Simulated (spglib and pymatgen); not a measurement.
A powder of Zn$_{4}$InGaO$_{7}$ is hexagonal.

Simulated powder pattern, Fe Kα, λ = 1.93735 Å (kinematic, ideal powder, no thermal factors, no anomalous dispersion; the 18 strongest lines at most, above 1 %, up to 2θ = 90°):

| 2θ (°) | I/Imax (%) |
|---|---|
| 13.33 | 7.0 |
| 33.72 | 8.8 |
| 39.28 | 21 |
| 39.43 | 39 |
| 40.63 | 5.2 |
| 40.74 | 36 |
| 42.95 | 14 |
| 44.48 | 100 |
| 46.24 | 11 |
| 47.92 | 5.6 |
| 57.88 | 14 |
| 60.68 | 16 |
| 69.92 | 6.9 |
| 71.21 | 43 |
| 76.77 | 27 |
| 80.41 | 9.0 |
| 85.42 | 28 |
| 87.96 | 16 |

Problem. Index the lines and give the lattice centring and cell parameters.

Solution. Centring P, a = 3.3278 Å, b = 3.3278 Å, c = 33.3961 Å, α = 90.00°, β = 90.00°, γ = 120.00°. Lines: 13.33° (0004), 33.72° (0 0 0 10), 39.28° (1 0 -1 0), 39.43° (1 0 -1 1), 40.63° (1 0 -1 3), 40.74° (0 0 0 12), 42.95° (1 0 -1 5), 44.48° (1 0 -1 6), 46.24° (1 0 -1 7), 47.92° (0 0 0 14), 57.88° (1 0 -1 12), 60.68° (1 0 -1 13), 69.92° (1 0 -1 16), 71.21° (1 1 -2 0), 76.77° (1 0 -1 18), 80.41° (1 0 -1 19), 85.42° (1 1 -2 12), 87.96° (2 0 -2 6). The structure behind the pattern has space group P6₃/mmc (No. 194); the lines alone need not fix it.

The structure is the DFT-relaxed one (GGA, GGA+U or r2SCAN) of Materials Project entry mp-1153970. Worked out with spglib and pymatgen to 0.01 Å.
